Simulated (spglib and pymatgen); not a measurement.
Space group Pbam (No. 55); a = 6.510 Å, b = 16.281 Å, c = 3.995 Å, α = 90.00°, β = 90.00°, γ = 90.00°

| atom | site | symmetry | x | y | z |
|---|---|---|---|---|---|
| Sc | 4g | ..m | 0.2854 | 0.4611 | 0.0000 |
| Sc | 4g | ..m | 0.0253 | 0.2089 | 0.0000 |
| Si | 4h | ..m | 0.3404 | 0.1923 | 0.5000 |
| Pt | 4g | ..m | 0.4082 | 0.1178 | 0.0000 |
| Pt | 4h | ..m | 0.0955 | 0.0790 | 0.5000 |
| Pt | 2d | ..2/m | 0.0000 | 0.5000 | 0.5000 |
| Pt | 4h | ..m | 0.2145 | 0.3313 | 0.5000 |

Q: Which reflections appear in the electron diffraction pattern down [112]?

A: one of each Friedel pair, out to 0.76 1/Å (kinematic intensities, thin crystal, no double diffraction; above 0.5 % of the strongest):

```csv
hkl,g (1/Å),d (Å),I (%)
1 -1 0,0.165,6.044,4.3
1 1 -1,0.300,3.333,6.8
2 -2 0,0.331,3.022,8.2
1 -3 1,0.347,2.884,2.3
2 0 -1,0.396,2.523,13
2 -4 1,0.466,2.145,36
3 -3 0,0.496,2.015,100
3 -1 -1,0.528,1.894,1.2
1 3 -2,0.555,1.801,0.9
0 4 -2,0.558,1.793,14
2 2 -2,0.600,1.666,6.1
1 -5 2,0.607,1.647,1.2
4 -4 0,0.662,1.511,33
3 1 -2,0.683,1.464,1.6
2 -6 2,0.693,1.442,13
4 -6 1,0.759,1.318,27
```

The structure is the DFT-relaxed one (GGA, GGA+U or r2SCAN) of Materials Project entry mp-1193821. Worked out with spglib and pymatgen to 0.01 Å.
